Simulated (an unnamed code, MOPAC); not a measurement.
Potential energy curve for HF, singlet.

- AM1, restricted, heats of formation (MOPAC)
- CASSCF(8,5)/cc-pVDZ (unnamed code)
- RCCSD(T) = CCSD(T) on RHF/cc-pVDZ, frozen core run with the unnamed code
- RMP2 = MP2 on RHF/cc-pVDZ, frozen core in the unnamed code

Energies are in eV, each relative to the lowest point of its own curve near equilibrium.

```tsv
R / Å	AM1	CASSCF(8,5)	RCCSD(T)	RMP2
0.74	0.318	1.583	1.594	1.596
0.80	0.025	0.596	0.596	0.597
0.83	0.000	0.311	0.309	0.309
0.86	___	0.130	0.127	0.126
0.89	___	0.032	0.029	0.029
0.92	0.247	0.000	0.000	0.000
0.96	0.458	0.038	0.044	0.045
0.97	0.518	0.060	0.067	0.069
1.01	0.774	0.181	0.199	0.202
1.07	1.195	0.444	0.482	0.491
1.13	1.636	0.767	0.830	0.848
1.23	2.378	1.358	1.476	1.518
1.39	3.538	2.277	2.507	2.617
1.49	4.245	2.776	3.085	3.260
1.64	___	3.386	3.813	4.121
1.86	6.672	3.998	—	5.136
2.05	7.681	4.310	—	5.780
2.28	8.637	4.515	—	6.296
2.48	9.268	___	—	6.539
2.79	9.970	4.667	—	6.600
3.21	10.570	4.693	—	6.211
3.63	___	___	—	5.468
```

Q: Fill in the missing entries.

A: 
- 0.86, AM1: 0.036
- 0.89, AM1: 0.122
- 1.64, AM1: 5.279
- 2.48, CASSCF(8,5): 4.605
- 3.63, AM1: 10.944
- 3.63, CASSCF(8,5): 4.700

A dash means that the run gave no value there, or that the column was ended at a point which the program doubted or which failed a test of continuity chosen for this set; such a test can also cut sound points.

The restricted form behind AM1, RMP2 keeps the bonding electrons paired and can't separate into open-shell fragments. The T1 diagnostic of CCSD on the restricted reference of RCCSD(T), RMP2 exceeds 0.045 at 1.86 to 3.63 Å.
